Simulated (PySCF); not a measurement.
Gas-phase reaction: 2 GaCl3 + 6 FO → Ga2F6 + 3 Cl2 + 2 O3

Method: PySCF energies plus ideal-gas RRHO corrections (1 bar). † marks an energy on the PBE0/def2-TZVP geometry and frequencies; other levels use their own. MP2 freezes the core. Open shells (unrestricted): FO (multiplicity 2); the rest are closed-shell singlets. Spin-orbit splitting is ignored; it lowers the true energy and changes the entropy of FO. Ga: all electrons, no relativistic terms. Ga2F6: computed as isolated molecules; such fragments, hydroxides, amides, oligomers or adducts are transient or little studied in the gas. MP2 isn't extrapolated to the basis-set limit. Strong static correlation: O3.

MP2/def2-TZVPP† gives ΔH°(298 K) = -1666 kJ.

**Question.** What do PBE0/def2-SVP†, HF/def2-TZVP†, PBE/def2-SVP give?

**Answer.** PBE0/def2-SVP†: -1196 kJ; HF/def2-TZVP†: -610 kJ; PBE/def2-SVP: -1328 kJ. For scale, ΔH°(298 K) is -1666 kJ at this level, -1288 kJ at ωB97M-V/def2-TZVP†, and runs from -1666 to -567 kJ over the 18 levels computed.
